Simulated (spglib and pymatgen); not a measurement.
```
CELL_PARAMETERS angstrom
      8.23070     0.00000     0.00000
      0.00000     8.23070     0.00000
      0.00000     0.00000     5.22483
ATOMIC_POSITIONS crystal
  Sr 0.83246 0.33246 0.50477
  Sr 0.33246 0.16754 0.49523
  Sr 0.16754 0.66754 0.50477
  Sr 0.66754 0.83246 0.49523
  Mn 0.50000 0.50000 0.00000
  Mn 0.00000 0.00000 0.00000
  Si 0.63708 0.13708 0.94126
  Si 0.13708 0.36292 0.05874
  Si 0.36292 0.86292 0.94126
  Si 0.86292 0.63708 0.05874
  O  0.00000 0.50000 0.16014
  O  0.50000 0.00000 0.83986
  O  0.64240 0.14240 0.24998
  O  0.14240 0.35760 0.75002
  O  0.35760 0.85760 0.24998
  O  0.85760 0.64240 0.75002
  O  0.57780 0.30314 0.79231
  O  0.30314 0.42220 0.20769
  O  0.42220 0.69686 0.79231
  O  0.69686 0.57780 0.20769
  O  0.07780 0.19686 0.20769
  O  0.80314 0.07780 0.79231
  O  0.92220 0.80314 0.20769
  O  0.19686 0.92220 0.79231
```

Give the reciprocal lattice vectors (with 2π) and the volume of the Brillouin zone.

rows in 1/Å:
```
0.7634  0.0000  0.0000
0.0000  0.7634  0.0000
0.0000  0.0000  1.2026
```

Zone volume 0.7008 Å⁻³.

How many irreducible k-points remain of a Γ-centred 4×4×7 mesh, with time reversal?

24 of 112.

The structure is the DFT-relaxed one (GGA, GGA+U or r2SCAN) of Materials Project entry mp-1191740. (spglib and pymatgen; tolerance 0.01 Å.)
